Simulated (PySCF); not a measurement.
C5H9O, charge +1, singlet, at a GFN2-xTB geometry of the parent state (a state made from the parent by changing its charge); SVWN5/6-31G (PySCF).

The PySCF input:
```python
from pyscf import gto, scf, dft

mol = gto.M(
    atom='''
C     2.64543748   -0.54977576   -0.15717176
C     1.32187780   -0.05305792   -0.53840797
C     0.30776423   -0.21962833    0.64276578
C    -1.03059009    0.32933299    0.21264321
C    -1.97303878   -0.69254551   -0.37020000
O    -1.30379412    1.50048409    0.30066287
H     3.30631639    0.06327695    0.42450348
H     2.89674422   -1.58530958   -0.28357437
H     0.93332272   -0.60373684   -1.39805257
H     1.35635955    1.01146063   -0.78073310
H     0.23658143   -1.27376742    0.90788636
H     0.68066251    0.35149472    1.49316681
H    -2.83030453   -0.20216272   -0.82332323
H    -1.45897857   -1.30205914   -1.10951311
H    -2.31905440   -1.34902235    0.42656111
''',
    basis='6-31g',
    charge=1,
    verbose=4,
)

mf = dft.RKS(mol)
mf.xc = 'lda,vwn'
mf.kernel()
mf.analyze()
```

### Question
What does PySCF print? Leave out banner, timings and long lists.

### Answer

```
PySCF version 2.14.0

[INPUT] verbose = 4
[INPUT] num. atoms = 15
[INPUT] num. electrons = 46
[INPUT] charge = 1
[INPUT] spin (= nelec alpha-beta = 2S) = 0
[INPUT] symmetry False subgroup None
[INPUT] Mole.unit = angstrom
[INPUT] Symbol           X                Y                Z      unit          X                Y                Z       unit  Magmom
[...]
nuclear repulsion = 228.851347784002
number of shells = 48
number of NR pGTOs = 168
number of NR cGTOs = 72
basis = 6-31g
ecp = {}

******** <class 'pyscf.dft.rks.RKS'> ********
method = RKS
initial guess = minao
damping factor = 0
level_shift factor = 0
DIIS = <class 'pyscf.scf.diis.CDIIS'>
diis_start_cycle = 1
diis_space = 8
diis_damp = 0
SCF conv_tol = 1e-09
SCF conv_tol_grad = None
SCF max_cycles = 50
direct_scf = True
direct_scf_tol = 1e-13
XC library pyscf.dft.libxc version 7.1.2
    S. Lehtola, C. Steigemann, M. J. T. Oliveira, and M. A. L. Marques,  SoftwareX 7, 1–5 (2018)
XC functionals = lda,vwn
    P. A. M. Dirac,  Math. Proc. Cambridge Philos. Soc. 26, 376 (1930)
    F. Bloch,  Z. Phys. 57, 545 (1929)
    S. H. Vosko, L. Wilk, and M. Nusair,  Can. J. Phys. 58, 1200 (1980)
radial grids:
    Treutler-Ahlrichs [JCP 102, 346 (1995); DOI:10.1063/1.469408] (M4) radial grids

becke partition: Becke, JCP 88, 2547 (1988); DOI:10.1063/1.454033
pruning grids: <function nwchem_prune>
grids dens level: 3
symmetrized grids: False
atomic radii adjust function: <function treutler_atomic_radii_adjust>
small_rho_cutoff = 0
Set gradient conv threshold to 3.16228e-05
Initial guess from minao.
tot grids = 172944
init E= -269.037791051914
[...]
cycle= 1 E= -268.130078023824  delta_E= 0.908  |g|= 0.908  |ddm|= 3.51
[...]
cycle= 2 E= -265.037037608443  delta_E= 3.09  |g|= 2.96  |ddm|= 3.32
[...]
cycle= 3 E= -268.233658463139  delta_E= -3.2  |g|= 0.607  |ddm|= 3.21
[...]
cycle= 4 E= -268.208092409231  delta_E= 0.0256  |g|= 0.666  |ddm|= 1.55
[...]
cycle= 5 E= -268.30028770644  delta_E= -0.0922  |g|= 0.326  |ddm|= 1.45
[...]
cycle= 6 E= -268.170100777743  delta_E= 0.13  |g|= 0.738  |ddm|= 1.53
[...]
cycle= 7 E= -268.149675897351  delta_E= 0.0204  |g|= 0.778  |ddm|= 0.0512
[...]
cycle= 8 E= -268.330525740488  delta_E= -0.181  |g|= 0.242  |ddm|= 0.642
[...]
cycle= 9 E= -268.352203660394  delta_E= -0.0217  |g|= 0.0446  |ddm|= 0.383
[...]
cycle= 10 E= -268.3520954382  delta_E= 0.000108  |g|= 0.0407  |ddm|= 0.0593
[...]
cycle= 11 E= -268.35260057499  delta_E= -0.000505  |g|= 0.0171  |ddm|= 0.0498
[...]
cycle= 12 E= -268.352564662172  delta_E= 3.59e-05  |g|= 0.0188  |ddm|= 0.0482
[...]
cycle= 13 E= -268.352690075901  delta_E= -0.000125  |g|= 0.00197  |ddm|= 0.0318
[...]
cycle= 14 E= -268.352691413122  delta_E= -1.34e-06  |g|= 0.00058  |ddm|= 0.00415
[...]
cycle= 15 E= -268.352691505287  delta_E= -9.22e-08  |g|= 0.000328  |ddm|= 0.000451
[...]
cycle= 16 E= -268.352691546809  delta_E= -4.15e-08  |g|= 4.24e-05  |ddm|= 0.000475
[...]
cycle= 17 E= -268.352691547433  delta_E= -6.24e-10  |g|= 1.2e-05  |ddm|= 5.2e-05
[...]
Extra cycle  E= -268.352691537658  delta_E= 9.77e-09  |g|= 0.000165  |ddm|= 0.000272
converged SCF energy = -268.352691537658
**** SCF Summaries ****
Total Energy =                        -268.352691537658302
Nuclear Repulsion Energy =             228.851347784002400
One-electron Energy =                 -808.650997254776939
Two-electron Energy =                  311.446957933116209
Two-electron Coulomb Energy =          347.700762873821645
DFT Exchange-Correlation Energy =      -36.253804940705429
HOMO-LUMO gap [eV] =                     0.799722779171242
**** MO energy ****
[...]
 ** Mulliken pop on meta-lowdin orthogonal AOs  **
 ** Mulliken pop  **
 ** Mulliken atomic charges  **
charge of    0C =      0.04126
charge of    1C =     -0.21385
charge of    2C =     -0.21639
charge of    3C =      0.34116
charge of    4C =     -0.38913
charge of    5O =     -0.17537
charge of    6H =      0.19750
charge of    7H =      0.19638
charge of    8H =      0.16639
charge of    9H =      0.18037
charge of   10H =      0.16472
charge of   11H =      0.17466
charge of   12H =      0.18314
charge of   13H =      0.16448
charge of   14H =      0.18465

WARN: System has nonzero charge 1; the dipole moment is origin-dependent.
Location of origin: [0. 0. 0.]

Dipole moment(X, Y, Z, Debye):  4.71908, -3.47422, -0.32590
```
